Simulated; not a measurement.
The band gap in a series of structures.

Cell A: a supercell of 64 sites of BN (zinc blende, F-43m) with two times Al on a B site (4 N at 1.74–1.76 Å); Al on a B site (4 N at 1.73–1.76 Å); the closest two of these centres are 2.6 Å apart, the farthest 4.4 Å; spin state with PBE: run without spin, k-point mesh 3×3×3.
```yaml
crystal:
  lattice:
    - [7.24822, 0.00000, 0.00000]
    - [0.00000, 7.24822, 0.00000]
    - [0.00000, 0.00000, 7.24822]
  atoms:
    - { symbol: B, position: [0.99709, 0.99643, 0.00279] }
    - { symbol: B, position: [0.99697, 0.24772, 0.25456] }
    - { symbol: B, position: [0.24230, 0.99357, 0.25743] }
    - { symbol: Al, position: [0.24569, 0.25567, 0.00062] }
    - { symbol: N, position: [0.11112, 0.11028, 0.13999] }
    - { symbol: N, position: [0.12527, 0.37490, 0.37526] }
    - { symbol: N, position: [0.37521, 0.12743, 0.37283] }
    - { symbol: N, position: [0.39129, 0.38664, 0.14358] }
    - { symbol: B, position: [0.99878, 0.99984, 0.49966] }
    - { symbol: B, position: [0.99560, 0.25238, 0.74462] }
    - { symbol: B, position: [0.24334, 0.00307, 0.73824] }
    - { symbol: B, position: [0.24936, 0.25122, 0.49856] }
    - { symbol: N, position: [0.11976, 0.12788, 0.62091] }
    - { symbol: N, position: [0.10624, 0.38835, 0.85804] }
    - { symbol: N, position: [0.37434, 0.12425, 0.84411] }
    - { symbol: N, position: [0.37559, 0.37774, 0.62189] }
    - { symbol: B, position: [0.99581, 0.50263, 0.99751] }
    - { symbol: B, position: [0.99859, 0.74835, 0.25089] }
    - { symbol: B, position: [0.25211, 0.50228, 0.25595] }
    - { symbol: B, position: [0.24112, 0.74292, 0.00686] }
    - { symbol: N, position: [0.12002, 0.62135, 0.12787] }
    - { symbol: N, position: [0.11898, 0.87188, 0.37696] }
    - { symbol: N, position: [0.37544, 0.62507, 0.38012] }
    - { symbol: N, position: [0.35856, 0.85940, 0.14023] }
    - { symbol: B, position: [0.99994, 0.49988, 0.49884] }
    - { symbol: B, position: [0.00000, 0.75024, 0.74904] }
    - { symbol: B, position: [0.24316, 0.50042, 0.74735] }
    - { symbol: B, position: [0.24473, 0.75180, 0.49615] }
    - { symbol: N, position: [0.12452, 0.62744, 0.62246] }
    - { symbol: N, position: [0.12414, 0.87454, 0.87502] }
    - { symbol: N, position: [0.35932, 0.60986, 0.89109] }
    - { symbol: N, position: [0.35878, 0.88771, 0.60671] }
    - { symbol: Al, position: [0.50318, 0.00010, 0.00579] }
    - { symbol: B, position: [0.50768, 0.25599, 0.25849] }
    - { symbol: B, position: [0.75423, 0.00210, 0.25488] }
    - { symbol: B, position: [0.75488, 0.25422, 0.00231] }
    - { symbol: N, position: [0.64132, 0.14162, 0.14156] }
    - { symbol: N, position: [0.62899, 0.37565, 0.37798] }
    - { symbol: N, position: [0.87517, 0.12487, 0.37956] }
    - { symbol: N, position: [0.87771, 0.37716, 0.12481] }
    - { symbol: B, position: [0.49790, 0.00351, 0.49532] }
    - { symbol: B, position: [0.50188, 0.25114, 0.74102] }
    - { symbol: B, position: [0.75920, 0.00153, 0.74773] }
    - { symbol: B, position: [0.75125, 0.24988, 0.50001] }
    - { symbol: N, position: [0.62776, 0.12516, 0.62175] }
    - { symbol: N, position: [0.62515, 0.37487, 0.87499] }
    - { symbol: N, position: [0.87826, 0.12783, 0.87508] }
    - { symbol: N, position: [0.87477, 0.37283, 0.62185] }
    - { symbol: B, position: [0.50234, 0.50011, 0.00669] }
    - { symbol: B, position: [0.49791, 0.74656, 0.25468] }
    - { symbol: B, position: [0.75206, 0.50076, 0.25034] }
    - { symbol: B, position: [0.75848, 0.74883, 0.00137] }
    - { symbol: N, position: [0.62742, 0.62765, 0.12517] }
    - { symbol: N, position: [0.62467, 0.87502, 0.37492] }
    - { symbol: N, position: [0.87731, 0.62461, 0.37271] }
    - { symbol: N, position: [0.87574, 0.87243, 0.12789] }
    - { symbol: B, position: [0.50381, 0.49741, 0.49745] }
    - { symbol: Al, position: [0.49776, 0.74663, 0.74579] }
    - { symbol: B, position: [0.75399, 0.49657, 0.74687] }
    - { symbol: B, position: [0.75465, 0.74758, 0.49613] }
    - { symbol: N, position: [0.64092, 0.61038, 0.60987] }
    - { symbol: N, position: [0.65670, 0.87404, 0.87388] }
    - { symbol: N, position: [0.87567, 0.62475, 0.87473] }
    - { symbol: N, position: [0.87810, 0.87507, 0.62223] }
```

Cell B: a supercell of 64 sites of BN (zinc blende, F-43m) with three times Al on a B site (4 N at 1.72–1.76 Å); the closest two of these centres are 2.7 Å apart, the farthest 2.7 Å; spin state with PBE: run without spin, k-point mesh 3×3×3.
```xyz
64
Lattice="7.2482 0.0000 0.0000 0.0000 7.2482 0.0000 0.0000 0.0000 7.2482" Properties=species:S:1:pos:R:3 pbc="T T T"
B      0.0133     0.0284     0.0284
B     -0.0103     1.8099     1.8099
B      1.7938     0.0308     1.7925
B      1.7938     1.7925     0.0308
N      0.9031     0.9228     0.9228
N      0.9019     2.6913     2.6913
N      2.7161     0.8876     2.7018
N      2.7161     2.7018     0.8876
B     -0.0521     0.0591     3.5720
B     -0.0346     1.7853     5.4515
B      1.8610     0.0609     5.4851
B      1.8274     1.7853     3.5895
N      0.9079     0.9109     4.5320
N      0.7842     2.6037     6.4627
N      2.7374     0.9476     6.3615
N      2.8386     2.6037     4.4083
B     -0.0521     3.5720     0.0591
B     -0.0346     5.4515     1.7853
B      1.8274     3.5895     1.7853
B      1.8610     5.4851     0.0609
N      0.9079     4.5320     0.9109
N      0.7842     6.4627     2.6037
N      2.8386     4.4083     2.6037
N      2.7374     6.3615     0.9476
B     -0.0498     3.5743     3.5743
Al    -0.0614     5.4758     5.4758
Al     1.8517     3.5627     5.4758
Al     1.8517     5.4758     3.5627
N      0.7916     4.4157     4.4157
N      1.0257     6.4530     6.4530
N      2.8289     4.6498     6.4530
N      2.8289     6.4530     4.6498
B      3.6377     0.0136     0.0136
B      3.6294     1.8027     1.8027
B      5.4268     0.0053     1.8027
B      5.4268     1.8027     0.0053
N      4.5291     0.9050     0.9050
N      4.5637     2.6943     2.6943
N      6.3185     0.9396     2.6943
N      6.3185     2.6943     0.9396
B      3.6525     0.0284     3.6374
B      3.6549     1.7925     5.4179
B      5.4167     0.0308     5.4179
B      5.4340     1.8099     3.6138
N      4.5469     0.9228     4.5272
N      4.5117     2.7018     6.3403
N      6.3259     0.8876     6.3403
N      6.3154     2.6913     4.5261
B      3.6525     3.6374     0.0284
B      3.6549     5.4179     1.7925
B      5.4340     3.6138     1.8099
B      5.4167     5.4179     0.0308
N      4.5469     4.5272     0.9228
N      4.5117     6.3403     2.7018
N      6.3154     4.5261     2.6913
N      6.3259     6.3403     0.8876
B      3.6832     3.5720     3.5720
B      3.6850     5.4851     5.4851
B      5.4094     3.5895     5.4515
B      5.4094     5.4515     3.5895
N      4.5350     4.5320     4.5320
N      4.5717     6.3615     6.3615
N      6.2278     4.4083     6.4627
N      6.2278     6.4627     4.4083
```

Computed with an electronic-structure code (plane waves, PAW), its PAW set soft_1, cutoff 420 eV, 500 eV for r2SCAN. The structures are at rest with PBE, within the held lattices; other levels are single points on them. Neutral cells; Fermi-Dirac smearing of at most 0.05 eV in the solids, energies taken to zero width. The lattices are those relaxed with PBE, so at other levels the solids can be strained, which adds to the spread. Larger cells are relaxed from a start prepared with the learned potential CHGNet, on a coarser mesh till forces fall under 0.03 eV/Å, which some starts already meet. No structure search was made; lower ones may exist. No correction for cell size. A dispersion term ran beside these levels; it doesn't touch the electrons. Gaps are highest filled to lowest empty Kohn-Sham level on the run's k-point mesh, states of defects and surfaces included; edges off the mesh make the true gap smaller, and under 0.08 eV counts as none; a gap is called direct where the least direct separation is within 0.02 eV of it.

Q: Predict the band gap (eV) of each cell with PBE.

A: 
```tsv
system	PBE
A	3.97
B	3.97
```

With PBE the value differs by no more than 0 eV between the cells.

Q: How do the other levels compare?

A: 
| system | r2SCAN | HSE06 |
|---|---|---|
| A | 4.52 | 5.30 |
| B | 4.51 | 5.31 |

With r2SCAN the value differs by no more than 0.01 eV between the cells. With HSE06 the value differs by no more than 0.01 eV between the cells.

The program is an electronic-structure code.
